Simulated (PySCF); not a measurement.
Gas-phase reaction: 6 SiO2 → 2 Si3O3 + 3 O2

Method: PySCF energies plus ideal-gas RRHO corrections (1 bar). † marks an energy on the PBE0/def2-TZVP geometry and frequencies; other levels use their own. Open shells (unrestricted): O2 (multiplicity 3); the rest are closed-shell singlets. Si3O3: computed as isolated molecules; such fragments, hydroxides, amides, oligomers or adducts are transient or little studied in the gas.

PBE/def2-SVP gives ΔH°(298 K) = -65 kJ.

Question: What do BLYP/def2-TZVP†, LDA/def2-TZVP†, M06-2X/def2-TZVP† give?

Answer: BLYP/def2-TZVP†: 214 kJ; LDA/def2-TZVP†: 72 kJ; M06-2X/def2-TZVP†: -53 kJ. For scale, ΔH°(298 K) is -65 kJ at this level, -21 kJ at ωB97M-V/def2-TZVP†, and runs from -558 to 2444 kJ over the 20 levels computed († marks an energy on the PBE0/def2-TZVP geometry).
